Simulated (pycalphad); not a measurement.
Computed with pycalphad from the COST 507 light-alloy database (1999), at 1 atm. The data set is of 1999 and partly superseded. Amounts are mole fractions of atoms.

Question: Compare equilibrium and Scheil-Gulliver solidification of Al-2.297Zn-23.69Sn (wt.%).

Answer: Both start at the liquidus, 622 °C. In full equilibrium the last liquid goes at 221 °C (range 401 K), and at 207 °C the alloy holds fcc + bct (Sn). With no diffusion in the solid (Scheil-Gulliver, steps of 2 K) the liquid lasts to an invariant point at 197 °C (range 425 K), where the last 0.04 of it freezes; the solid then holds fcc 0.93, bct (Sn) 0.07, hcp (Zn) 0.01.

| last step ahead of the change, T (°C) | liquid left there | liquid composition there (wt.%) | solids forming below it |
|---|---|---|---|
| 622 | 1.00 | 2.3 Zn, 23.7 Sn | fcc |
| 211 | 0.07 | 4.5 Zn, 95.2 Sn | bct (Sn) + fcc |
| 197 | 0.04 | 7.9 Zn, 91.8 Sn | bct (Sn) + fcc + hcp (Zn) |
Solids once formed stay as they are in this model, so peritectic reactions do not proceed; the changes are located to one step.
